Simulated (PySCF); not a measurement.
Gas-phase reaction: 3 Br2 + B2H6 → 2 BBr3 + 3 H2

Energies from PySCF (xtb for GFN2), thermal terms from the rigid-rotor harmonic-oscillator model, ideal gas at 1 bar. † marks an energy on the PBE0/def2-TZVP geometry and frequencies; other levels use their own. CCSD(T) freezes the core. 6-31G* has spherical d functions here. All species are closed-shell singlets. B3LYP is the form with VWN-RPA correlation. Br: all electrons, no relativistic terms. CCSD(T) isn't extrapolated to the basis-set limit; its ΔH°(298 K) is -603.2 kJ in def2-SVP and -575.2 kJ in def2-TZVPP. The harmonic model lacks anharmonicity and excited electronic states, which grow with temperature; levels with a mode under 35 cm⁻¹ are left out.

ΔH° and ΔS° at 298 K: B3LYP/6-31G* -508 kJ, 71 J/K; CCSD(T)/def2-TZVPP† -575 kJ, 72 J/K; GFN2-xTB -215 kJ, 75 J/K.

Question: With the heat capacities included, give log10 K (1 bar) at 500, 600, 1000, 1400, 2000 K from B3LYP/6-31G*, CCSD(T)/def2-TZVPP†, GFN2-xTB.

Answer: 
| T (K) | B3LYP/6-31G* | CCSD(T)/def2-TZVPP† | GFN2-xTB |
|---|---|---|---|
| 500 | 57.1 | 64.2 | 26.6 |
| 600 | 48.5 | 54.4 | 23.1 |
| 1000 | 31.4 | 35.0 | 16.2 |
| 1400 | 24.2 | 26.7 | 13.3 |
| 2000 | 18.7 | 20.4 | 11.0 |
